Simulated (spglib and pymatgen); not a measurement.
The cell below is in an arbitrary setting: basis, origin, orientation and order of atoms are not standard.

```cif
data_Eu4Li2Si6
_chemical_formula_sum 'Eu4 Li2 Si6'
_space_group_name_H-M_alt 'P 1'
_space_group_IT_number 1
_cell_length_a 12.45662
_cell_length_b 7.80835
_cell_length_c 18.88098
_cell_angle_alpha 51.704
_cell_angle_beta 162.195
_cell_angle_gamma 141.544
loop_
_space_group_symop_operation_xyz
  'x, y, z'
loop_
_atom_site_label
_atom_site_type_symbol
_atom_site_fract_x
_atom_site_fract_y
_atom_site_fract_z
_atom_site_occupancy
Eu1 Eu 0.66850 0.77022 0.45107 1
Eu2 Eu 0.66850 0.24814 0.46574 1
Eu3 Eu 0.66850 0.37182 0.21562 1
Eu4 Eu 0.66850 0.84974 0.23029 1
Li1 Li 0.66850 0.31050 0.05342 1
Li2 Li 0.66850 0.30946 0.62794 1
Si1 Si 0.66850 0.62020 0.88378 1
Si2 Si 0.66850 0.89723 0.04463 1
Si3 Si 0.66850 0.72273 0.63673 1
Si4 Si 0.66850 0.11417 0.88726 1
Si5 Si 0.66850 0.99976 0.79758 1
Si6 Si 0.66850 0.50579 0.79410 1
```

Q: Reduce this cell to its standard setting and name the space group.

A: Monoclinic, point group 2/m, Pearson symbol mS24; the primitive cell holds 12 atoms. Sites, in one of the equivalent choices of origin:

Space group C2/m (No. 12); a = 15.321 Å, b = 4.525 Å, c = 7.808 Å, α = 90.00°, β = 104.72°, γ = 90.00°

```
atom  site  symmetry       x       y       z
----  ----  --------  ------  ------  ------
Li      4i         m  0.2127  0.0000  0.2867
Eu      4i         m  0.3749  0.0000  0.0632
Eu      4i         m  0.3896  0.0000  0.5706
Si      4i         m  0.2039  0.0000  0.7088
Si      4i         m  0.0431  0.0000  0.1467
Si      4i         m  0.0466  0.0000  0.6492
```

Coordinates from mp-581678 of the Materials Project (computed, not measured). Worked out with spglib and pymatgen to 0.01 Å.
